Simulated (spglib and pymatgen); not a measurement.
**Ba3SrSb2O9 in P-1**

Space group P-1 (No. 2); a = 6.173 Å, b = 6.180 Å, c = 15.375 Å, α = 91.14°, β = 91.89°, γ = 119.42°

| atom | site | symmetry | x | y | z |
|---|---|---|---|---|---|
| Ba | 2i | 1 | 0.3190 | 0.6474 | 0.4068 |
| Ba | 2i | 1 | 0.3440 | 0.6692 | 0.0972 |
| Ba | 2i | 1 | 0.9796 | 0.0020 | 0.2505 |
| Sr | 1a | -1 | 0.0000 | 0.0000 | 0.0000 |
| Sr | 1b | -1 | 0.0000 | 0.0000 | 0.5000 |
| Sb | 2i | 1 | 0.6991 | 0.3604 | 0.1561 |
| Sb | 2i | 1 | 0.6368 | 0.3052 | 0.3432 |
| O | 2i | 1 | 0.2239 | 0.4197 | 0.5687 |
| O | 2i | 1 | 0.8941 | 0.2263 | 0.1024 |
| O | 2i | 1 | 0.7405 | 0.0928 | 0.4042 |
| O | 2i | 1 | 0.4306 | 0.2448 | 0.0655 |
| O | 2i | 1 | 0.5358 | 0.4918 | 0.2470 |
| O | 2i | 1 | 0.0988 | 0.3066 | 0.8887 |
| O | 2i | 1 | 0.3009 | 0.1469 | 0.3871 |
| O | 2i | 1 | 0.0509 | 0.5361 | 0.7292 |
| O | 2i | 1 | 0.5165 | 0.0532 | 0.2317 |

Problem. Generate every atomic position in the conventional cell.

Solution. 30 atoms, in fractional coordinates:

```csv
atom,x,y,z
Ba,0.3190,0.6474,0.4068
Ba,0.6810,0.3526,0.5932
Ba,0.3440,0.6692,0.0972
Ba,0.6560,0.3308,0.9028
Ba,0.0204,0.9980,0.7495
Ba,0.9796,0.0020,0.2505
Sr,0.0000,0.0000,0.0000
Sr,0.0000,0.0000,0.5000
Sb,0.3009,0.6396,0.8439
Sb,0.6991,0.3604,0.1561
Sb,0.3632,0.6948,0.6568
Sb,0.6368,0.3052,0.3432
O,0.2239,0.4197,0.5687
O,0.7761,0.5803,0.4313
O,0.1059,0.7737,0.8976
O,0.8941,0.2263,0.1024
O,0.2595,0.9072,0.5958
O,0.7405,0.0928,0.4042
O,0.4306,0.2448,0.0655
O,0.5694,0.7552,0.9345
O,0.4642,0.5082,0.7530
O,0.5358,0.4918,0.2470
O,0.0988,0.3066,0.8887
O,0.9012,0.6934,0.1113
O,0.3009,0.1469,0.3871
O,0.6991,0.8531,0.6129
O,0.0509,0.5361,0.7292
O,0.9491,0.4639,0.2708
O,0.4835,0.9468,0.7683
O,0.5165,0.0532,0.2317
```

The structure is the DFT-relaxed one (GGA, GGA+U or r2SCAN) of Materials Project entry mp-555078. By spglib and pymatgen, symprec 0.01 Å.
